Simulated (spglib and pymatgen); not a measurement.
```yaml
crystal:
  lattice:
    - [0.00000, 3.57302, 3.57302]
    - [3.57302, 0.00000, 3.57302]
    - [3.57302, 3.57302, 0.00000]
  atoms:
    - { symbol: Y, position: [0.75000, 0.75000, 0.75000] }
    - { symbol: Ho, position: [0.00000, 0.00000, 0.00000] }
    - { symbol: Co, position: [0.87545, 0.37485, 0.37485] }
    - { symbol: Co, position: [0.37485, 0.87545, 0.37485] }
    - { symbol: Co, position: [0.37485, 0.37485, 0.87545] }
    - { symbol: Co, position: [0.37485, 0.37485, 0.37485] }
```

Compute the reciprocal basis b1, b2, b3 (a_i·b_j = 2π δ_ij).

rows in 1/Å:
```
-0.8793   0.8793   0.8793
 0.8793  -0.8793   0.8793
 0.8793   0.8793  -0.8793
```

Zone volume 2.719 Å⁻³.

Reduce the Γ-centred 6×6×6 Monkhorst–Pack mesh by symmetry and time reversal: how many points are left?

16 of 216.

Give a standard band path and its points in this reciprocal basis.

This is not unique; one that fits is the path of Hinuma et al. (seekpath, lattice type cF2): Γ–X, X–U, K–Γ, Γ–L, L–W, W–X.

```json
[
 {"point": "Γ", "k1": "0.0000", "k2": "0.0000", "k3": "0.0000"},
 {"point": "X", "k1": "0.5000", "k2": "0.0000", "k3": "0.5000"},
 {"point": "U", "k1": "0.6250", "k2": "0.2500", "k3": "0.6250"},
 {"point": "K", "k1": "0.3750", "k2": "0.3750", "k3": "0.7500"},
 {"point": "L", "k1": "0.5000", "k2": "0.5000", "k3": "0.5000"},
 {"point": "W", "k1": "0.5000", "k2": "0.2500", "k3": "0.7500"}
]
```

Structure: Materials Project mp-1215908, relaxed with DFT. Analysis: spglib and pymatgen, 0.01 Å.
